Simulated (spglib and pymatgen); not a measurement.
Simulated powder pattern, Fe Kα, λ = 1.93735 Å (kinematic, ideal powder, no thermal factors, no anomalous dispersion; the 14 strongest lines at most, above 1 %, up to 2θ = 90°):

| 2θ (°) | I/Imax (%) |
|---|---|
| 22.29 | 6.0 |
| 22.74 | 4.9 |
| 32.05 | 34 |
| 39.93 | 100 |
| 41.05 | 74 |
| 51.44 | 7.5 |
| 52.09 | 8.2 |
| 58.60 | 24 |
| 67.59 | 6.9 |
| 70.89 | 5.4 |
| 72.51 | 15 |
| 73.27 | 24 |
| 84.59 | 20 |
| 86.14 | 9.8 |

To which candidate does the pattern belong?
(A) BP, P6₃mc (No. 186), a = b = 3.1883 Å, c = 5.2901 Å, α = β = 90.00°, γ = 120.00°
(B) K3P, P6₃/mmc (No. 194), a = b = 5.6740 Å, c = 10.0220 Å, α = β = 90.00°, γ = 120.00°
(C) P2Ru, Pnnm (No. 58), a = 5.1101 Å, b = 5.9002 Å, c = 2.8975 Å, α = β = γ = 90.00°
(D) AlP, F-43m (No. 216), a = b = c = 5.4730 Å, α = β = γ = 90.00°

B, K3P, P6₃/mmc (No. 194), a = b = 5.6740 Å, c = 10.0220 Å, α = β = 90.00°, γ = 120.00°

Other candidates: P2Ru, DFT-relaxed, Materials Project mp-1413; BP, DFT-relaxed, Materials Project mp-1008559; AlP, DFT-relaxed, Materials Project mp-1550.

Coordinates from mp-7897 of the Materials Project (computed, not measured). Analysis: spglib and pymatgen, 0.01 Å.
